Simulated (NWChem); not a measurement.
Species: C₂H₅N₃Si; SMILES N#C/C=N/[SiH2]N

```xyz
11

N     -0.2505     3.6076    -0.1362
C      0.0458     2.4863    -0.2134
C      0.4441     1.0942    -0.3451
N     -0.0488     0.1936     0.4013
Si     0.4022    -1.5194     0.2668
N     -0.9335    -2.5670    -0.0090
H      1.1912     0.9237    -1.1375
H      1.3495    -1.6920    -0.8720
H      1.0163    -1.8486     1.5729
H     -1.3288    -2.6506    -0.9378
H     -1.6487    -2.6781     0.7001
```
Atoms are numbered in this order, from 1.

Computed with NWChem. Pople sets run with spherical d functions. All runs use the structure optimised with B3LYP/6-31G* (spherical d). Level: B3LYP/6-31G* with SMD (1 M gas to 1 M solution), gas-phase geometry. Reactions with the solvent are ignored.

For solvent toluene:

```yaml
cavity-dispersion-structure term (kcal/mol): 1.5
dipole in solution (D): 4.28
```

Q: What are these values for solvent water?

A: The cavity-dispersion-structure term (kcal/mol) comes out as 5.5 and the dipole in solution (D) comes out as 4.72.
